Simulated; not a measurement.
**Unnamed-code run on Ag2MnSiO4 (P1, 8 atoms in the cell): self-consistent single point**

Method of the run: PBE+U (plane waves, PAW; the unnamed code).

The input file:

Input for the unnamed code:
```yaml
crystal:
  lattice:
    - [-2.262291, 2.262291, 4.531669]
    - [2.262291, -2.262291, 4.531669]
    - [2.262291, 2.262291, -4.531669]
  atoms:
    - { symbol: Ag, position: [-0.004405, -0.000985, -0.004535] }
    - { symbol: Ag, position: [0.758264, 0.245240, 0.500785] }
    - { symbol: Mn, position: [0.247622, 0.748938, 0.494249], spin: 4.0 }
    - { symbol: Si, position: [0.499461, 0.504355, 0.007913] }
    - { symbol: O, position: [0.626580, 0.626934, 0.510893] }
    - { symbol: O, position: [0.120056, 0.124543, 0.492440] }
    - { symbol: O, position: [0.373525, 0.880527, -0.003256] }
    - { symbol: O, position: [0.878895, 0.370447, 1.001511] }
kpoints:
  mp_grid: { grid: [4, 4, 5] }
hamiltonian:
  xc: pbe
  pseudopotentials: { kind: paw }
  hubbard: { sites: [{ species: Mn, l: d, u_eff: 3.9 }] }
magnetization:
  spin_polarized: true
scf:
  occupations: { method: methfessel_paxton, width: 0.05 }
output:
  forces: true
  eigenvalues: true
  stress: true
```

Output, abridged:

```
WARN basis.ecutwfc = 420 eV, the default
WARN dft: RAYON_NUM_THREADS=1 ignored (pool sized by the plan → 1); use --threads N
Ag: projections on atomic orbitals take those of the free atom [Ar 3d10] 4s2 4p6 4d10 5s1, of charge +0.00 (hamiltonian.pseudopotentials.projection_atoms) …
Mn: projections on atomic orbitals take those of the free atom [Ne] 3s2 3p6 3d5 4s2, of charge +0.00 (hamiltonian.pseudopotentials.projection_atoms) …
Si: projections on atomic orbitals take those of the free atom [Ne] 3s2 3p2, of charge +0.00 (hamiltonian.pseudopotentials.projection_atoms) …
O: projections on atomic orbitals take those of the free atom [He] 2s2 2p4, of charge +0.00 (hamiltonian.pseudopotentials.projection_atoms) …
Pseudopotentials: kind: paw
Pseudopotential: Ag, paw, valence charge 19
Pseudopotential: Mn, paw, valence charge 15
Pseudopotential: Si, paw, valence charge 4
Pseudopotential: O, paw, valence charge 6
Crystal: 8 atoms, lattice volume = 92.772 Å³
Basis set: ecut = 420 eV, 1815 PW (Γ), exchange–correlation on 80×80×80 points (8 copies of the dense FFT grid, shifted against one another)
Bands: 51, of which v1, the nominal top of the filled ones, is band 41 counted from 1 (40 counted from 0)
Symmetry: 1 space group operations
Space group: P1 (ITA 1), of the structure as read, at distance tolerance 4.5e-5 Å
Magnetic group: BNS 1.1 (UNI 1), of the structure as read, at distance tolerance 4.5e-5 Å
k-points: 42 of 80 (time reversal used)
Initial density: superposition of atomic densities (chi_scale 0.1, normalization cell, long waves kept (reshape's long-wave potential 0.03 eV rms))
Starting moments: Σ|m| = 4 μB on 1 of 8 sites
Initial wavefunctions: pseudopotential atomic-orbital guess
Eigensolver: davidson
Functional: x = pbe(κ = 0.804, μ = 0.2195149727645171), c = pbe(β = 0.06672455060314922)
SCF iter   1: F=—  HF=-21982.078511 eV  |F-HF|=—  |Δ(HF+E_count)|=         —  Δρ=2.07e-1 (↑9.13e-2 ↓2.07e-1)  dr2=1.01e2  dr2_m=3.15e0  M=2.300 μB ∫|m|=2.400 μB  β_m=0.30  ethr=3.10e-3  ⟨swp⟩=6.0  Hψ=14690  notcnv=0  defer=23
all-band conjugate gradients solve this SCF's bands
preconditioner: auto → Kerker (q_TF=auto, 2.667 Å⁻¹)
spin=Collinear: Kerker preconditioning applied to the charge; magnetization (m = ρ↑ − ρ↓) channel mixes plain (no charge-response kernel on spin).
SCF iter   2: F=—  HF=-21976.405946 eV  |F-HF|=—  |Δ(HF+E_count)|=    5.67e0  Δρ=7.46e-2 (↑4.08e-2 ↓7.46e-2)  dr2=6.53e0  dr2_m=1.31e0  M=4.685 μB ∫|m|=4.699 μB  β_m=1.00  ethr=3.10e-3  ⟨swp⟩=3.7  Hψ=10056  notcnv=0  defer=292
SCF iter   3: F=—  HF=-21975.554410 eV  |F-HF|=—  |Δ(HF+E_count)|=   8.52e-1  Δρ=2.86e-2 (↑2.30e-2 ↓2.86e-2)  dr2=2.42e0  dr2_m=5.28e-2  M=4.839 μB ∫|m|=4.861 μB  β_m=1.00  ethr=3.10e-3  ⟨swp⟩=2.3  Hψ=7440  notcnv=0  defer=301
   [... lines left out ...]
SCF iter  12: F=—  HF=-21975.650793 eV  |F-HF|=—  |Δ(HF+E_count)|=   5.33e-6  S|Δr|=    0.00e0  Δρ=2.80e-5 (↑2.80e-5 ↓2.68e-5)  dr2=3.95e-6  dr2_m=6.39e-8  M=4.719 μB ∫|m|=4.843 μB  β_m=0.89  ethr=3.60e-8  ⟨swp⟩=2.0  Hψ=6342  notcnv=0  defer=306
SCF iter  13: F=—  HF=-21975.650795 eV  |F-HF|=—  |Δ(HF+E_count)|=   1.49e-6  S|Δr|=    0.00e0  Δρ=1.75e-5 (↑1.75e-5 ↓1.41e-5)  dr2=9.93e-7  dr2_m=1.21e-8  M=4.719 μB ∫|m|=4.842 μB  β_m=0.81  ethr=4.88e-9  ⟨swp⟩=2.0  Hψ=6036  notcnv=0  defer=306
SCF iter  14: F=—  HF=-21975.650795 eV  |F-HF|=—  |Δ(HF+E_count)|=   1.05e-7  S|Δr|=    0.00e0  Δρ=8.73e-6 (↑8.73e-6 ↓4.98e-6)  dr2=1.62e-7  dr2_m=1.09e-8  M=4.719 μB ∫|m|=4.842 μB  β_m=0.84  ethr=1.23e-9  ⟨swp⟩=2.0  Hψ=6624  notcnv=0  defer=306
SCF iter  15: F=-21975.650795 eV  HF=-21975.650795 eV  |F-HF|=1.96e-8  |Δ(HF+E_count)|=   1.37e-9  S|Δr|=    0.00e0  Δρ=2.80e-6 (↑2.80e-6 ↓2.69e-6)  dr2=3.01e-8  dr2_m=2.82e-10  M=4.719 μB ∫|m|=4.842 μB  ethr=1.23e-10  ⟨swp⟩=11.1  Hψ=16789  notcnv=0
SCF 1 converged in 15 iterations: F = -21975.650795 eV  dr2 = 3.01e-8
the last iteration of the SCF fills more bands at one k-point than at another: 41 at σ=↑ k=0 and 43 at σ=↑ k=1 …
Stability not checked (fill_not_monotonic)
SCF converged after 15 iterations
Magnetization: 4.7188 μB (42.8594 up, 38.1406 down)
Absolute magnetization: 4.8529 μB (∫|ρ↑−ρ↓|, with the PAW one-centre terms)
Spin contamination: 0.2285 ħ² per cell (⟨S²⟩ above its minimum at these occupations)
Per-site moments (μB) at R_I (Å): [(-0.017304585380827478, 0.794462689796538), (0.0009630677809194109, 0.7893043258991274), (3.787736085451671, 0.7996123918256718), (0.02306728642651164, 0.8153746255037092), (0.0204240505558279, 0.7993306145502929), [...]
Free energy (F): -21975.650795 eV
Harris-Foulkes:  -21975.650795 eV  (|F-HF|=1.96e-8)
Internal energy: -21975.650961 eV  (E = F + TS)
E sigma→0 (E₀):  -21975.650836 eV
Entropy (-TS):   0.000166 eV (0.021 meV/atom)
Fermi energy:    13.224957 eV
--- Per-component energies (eV) ---
  E_band       = -787.351352
  E_kinetic    = 2114.386650
  E_local      = -9317.182241  (includes V_loc(G=0)·N_el)
  E_nonlocal   = 635.959339
  E_hartree    = 4052.699155
  E_xc         = -834.540308
  E_vxc        = -1040.384832  (∫ρ·V_xc dr)
  E_hubbard    = 0.908666  (on-site DFT+U / exact-exchange correction)
  E_vhub       = -8.536347  (the Hubbard potential's part of the band-sum identity)
  E_paw        = -10257.181851  (= ΣΔE_a)
  E_vpaw       = -1276.992673  (= ΣTr[D̂ρ^β])
  E_aug_tail   = 0.010241  (compensation charges beyond the density's cutoff)
  E_ewald      = -8370.710613
  E_smearing   = 0.000166  (= −TS)
  E_closure    = -0.000000  (closes the sum)
  Σ components = -21975.650795   (vs F -21975.650795, Δ=0.00e0)
--- Forces (eV/Å), atoms counted from 1 ---
   [... lines left out ...]
       41.577327      -1.051459      -0.276757
       -1.051458      40.612760       2.046794
       -0.276757       2.046794      41.800173
  P = ⅓ Tr σ = 41.3301 GPa (413.301 kbar)
  The stress holds the Pulay correction. Without it, at fixed plane waves, as pw.x and ABINIT print it: P = 40.7629 GPa
--- Band table (eV; the first three rows and the last of 84) ---
  k-point 0 ↑: bands = ["-78.0639", "-78.0366", "-68.0371", "-41.6844", "-41.6354", "-41.6172", "-41.6077", "-41.5999", "-41.5633", "-36.8390", "-36.8360", "-36.7938", "-7.6017", "-6.7792", "-6.6921", "-6.6022", "3.6841", "4.9804", "5.7135", [...]
  k-point 1 ↑: bands = ["-78.0640", "-78.0366", "-68.0371", "-41.6847", "-41.6343", "-41.6164", "-41.6090", "-41.6012", "-41.5628", "-36.8391", "-36.8361", "-36.7938", "-7.4422", "-6.8649", "-6.7124", "-6.6480", "3.7312", "5.0772", "5.3316", [...]
  k-point 2 ↑: bands = ["-78.0641", "-78.0370", "-68.0371", "-41.6851", "-41.6321", "-41.6144", "-41.6114", "-41.6034", "-41.5620", "-36.8391", "-36.8361", "-36.7938", "-7.1320", "-6.9786", "-6.7982", "-6.7323", "3.6095", "5.0948", "5.3083", [...]
  k-point 41 ↓: bands = ["-78.0801", "-78.0347", "-63.2292", "-41.6906", "-41.6467", "-41.6291", "-41.6255", "-41.6079", "-41.5544", "-32.1413", "-32.1352", "-32.0936", "-7.1523", "-6.9332", "-6.6980", "-6.5248", "3.3926", "5.4233", "5.5481", [...]
Occupation matrices written to occupation_matrices
```

The run converged in 15 iterations.

The starting cell was generated: these elements placed on a structure prototype, without a prior relaxation; it need not be a known phase or ordering of this composition. Its atoms were displaced at random. With one magnetic atom in the cell only a parallel order is possible. With U or open f shells several self-consistent states can exist. With a pressure of about 41 GPa the cell is away from its equilibrium volume at this level. Forces in this geometry exceed 1 eV/Å. The unnamed code's pressure includes its estimate of the finite-basis (Pulay) stress. Without the estimate this run gives 40.76 GPa.

These are the values that this program gave, and no reference: magnets with a U can end in a higher state.

Cost on one core of a shared machine: roughly 70 s.
